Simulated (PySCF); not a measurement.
Gas-phase reaction: 2 O2 + 4 BHF2 ⇌ 2 BH2F + B2O + 3 F2O

Method: PySCF energies (xtb for GFN2) plus ideal-gas RRHO corrections (1 bar). S°(298 K) at PBE0/def2-TZVP differs from the NASA 1993 table for B2O (+19 J/mol/K); whether the harmonic model or the table's entry is off was not settled. † marks an energy on the PBE0/def2-TZVP geometry and frequencies; other levels use their own. CCSD(T) freezes the core. 6-31G* has spherical d functions here. Open shells (unrestricted): O2 (multiplicity 3); the rest are closed-shell singlets. GFN2 has no spin-polarisation term. B3LYP is the form with VWN-RPA correlation. BH2F: computed as isolated molecules; such fragments, hydroxides, amides, oligomers or adducts are transient or little studied in the gas. CCSD(T) isn't extrapolated to the basis-set limit; its ΔH°(298 K) is 2657.4 kJ in def2-SVP and 2576.4 kJ in def2-TZVPP. The harmonic model lacks anharmonicity and excited electronic states, which grow with temperature; levels with a mode under 35 cm⁻¹ are left out. Strong static correlation: B2O. Soft modes under 120 cm⁻¹ make the harmonic entropy rough for B2O.

```json
[
 {"level": "B3LYP/6-31G*", "ΔE electronic, kJ": "2593", "ΔH°(298 K), kJ": "2567", "ΔS°(298 K), J/K": "32", "ΔG°(1800 K), kJ": "2486"},
 {"level": "B3LYP/def2-TZVP†", "ΔE electronic, kJ": "2599", "ΔH°(298 K), kJ": "2575", "ΔS°(298 K), J/K": "42", "ΔG°(1800 K), kJ": "2479"},
 {"level": "BLYP/def2-TZVP†", "ΔE electronic, kJ": "2482", "ΔH°(298 K), kJ": "2457", "ΔS°(298 K), J/K": "42", "ΔG°(1800 K), kJ": "2362"},
 {"level": "CCSD(T)/def2-SVP†", "ΔE electronic, kJ": "2682", "ΔH°(298 K), kJ": "2657", "ΔS°(298 K), J/K": "42", "ΔG°(1800 K), kJ": "2562"},
 {"level": "GFN2-xTB", "ΔE electronic, kJ": "1661", "ΔH°(298 K), kJ": "1642", "ΔS°(298 K), J/K": "19", "ΔG°(1800 K), kJ": "1592"},
 {"level": "HF/6-31G*", "ΔE electronic, kJ": "2927", "ΔH°(298 K), kJ": "2903", "ΔS°(298 K), J/K": "27", "ΔG°(1800 K), kJ": "2836"},
 {"level": "PBE0/def2-SVP†", "ΔE electronic, kJ": "2710", "ΔH°(298 K), kJ": "2686", "ΔS°(298 K), J/K": "42", "ΔG°(1800 K), kJ": "2590"},
 {"level": "PBE0/def2-TZVP", "ΔE electronic, kJ": "2634", "ΔH°(298 K), kJ": "2610", "ΔS°(298 K), J/K": "42", "ΔG°(1800 K), kJ": "2514"},
 {"level": "LDA/def2-TZVP†", "ΔE electronic, kJ": "2553", "ΔH°(298 K), kJ": "2529", "ΔS°(298 K), J/K": "42", "ΔG°(1800 K), kJ": "2433"},
 {"level": "ωB97X-V/def2-TZVP†", "ΔE electronic, kJ": "2599", "ΔH°(298 K), kJ": "2575", "ΔS°(298 K), J/K": "42", "ΔG°(1800 K), kJ": "2479"}
]
```
ΔH° is lowest at GFN2-xTB and highest at HF/6-31G*. No reference value is set beside these.
